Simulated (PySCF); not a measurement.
Gas-phase reaction: CH₃SiH + 2 CH₃ ⇌ SiH₄ + C₃H₆ (propylene)

Method: PySCF energies (xtb for GFN2) plus ideal-gas RRHO corrections (1 bar). † marks an energy on the PBE0/def2-TZVP geometry and frequencies; other levels use their own. Open shells (unrestricted): CH₃ (multiplicity 2); the rest are closed-shell singlets. GFN2 has no spin-polarisation term. CH₃SiH: computed as isolated molecules; such fragments, hydroxides, amides, oligomers or adducts are transient or little studied in the gas.

GFN2-xTB gives ΔH°(298 K) = -643 kJ.

### Question
What do ωB97X-V/def2-TZVP†, PBE/def2-TZVP†, PBE/def2-SVP give?

### Answer
ωB97X-V/def2-TZVP†: -461 kJ; PBE/def2-TZVP†: -445 kJ; PBE/def2-SVP: -465 kJ. For scale, ΔH°(298 K) is -643 kJ at this level, -448 kJ at ωB97M-V/def2-TZVP†, and runs from -643 to -326 kJ over the 20 levels computed († marks an energy on the PBE0/def2-TZVP geometry).
